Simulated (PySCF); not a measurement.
Gas-phase reaction: SnBr₄ + 6 H = SnH₂ + 4 HBr

Method: PySCF energies plus ideal-gas RRHO corrections (1 bar). † marks an energy on the PBE0/def2-TZVP geometry and frequencies. MP2 freezes the core. Open shells (unrestricted): H (multiplicity 2); the rest are closed-shell singlets. B3LYP is the form with VWN-RPA correlation. Sn: scalar-relativistic def2 core potential, no spin-orbit coupling. Br: all electrons, no relativistic terms. SnH₂: computed as isolated molecules; such fragments, hydroxides, amides, oligomers or adducts are transient or little studied in the gas. MP2 isn't extrapolated to the basis-set limit; its ΔH°(298 K) is -750.7 kJ in def2-SVP and -796.7 kJ in def2-TZVPP. The harmonic model lacks anharmonicity and excited electronic states, which grow with temperature; levels with a mode under 35 cm⁻¹ are left out. Soft modes under 120 cm⁻¹ make the harmonic entropy rough for SnBr₄.

ΔH° and ΔS° at 298 K: B3LYP/def2-TZVP† -938 kJ, -79 J/K; BLYP/def2-TZVP† -941 kJ, -79 J/K; MP2/def2-SVP† -751 kJ, -79 J/K; PBE0/def2-QZVP† -842 kJ, -79 J/K.

### Question
With the heat capacities included, give log10 K (1 bar) at 600, 800, 1000, 1200, 2000 K from B3LYP/def2-TZVP†, BLYP/def2-TZVP†, MP2/def2-SVP†, PBE0/def2-QZVP†.

### Answer
```
T (K)  B3LYP/def2-TZVP†  BLYP/def2-TZVP†  MP2/def2-SVP†  PBE0/def2-QZVP†
-----  ----------------  ---------------  -------------  ---------------
600                76.7             77.0           60.5             68.4
800                55.7             55.9           43.5             49.5
1000               43.0             43.1           33.2             38.0
1200               34.3             34.5           26.2             30.2
2000               16.8             16.9           11.9             14.3
```
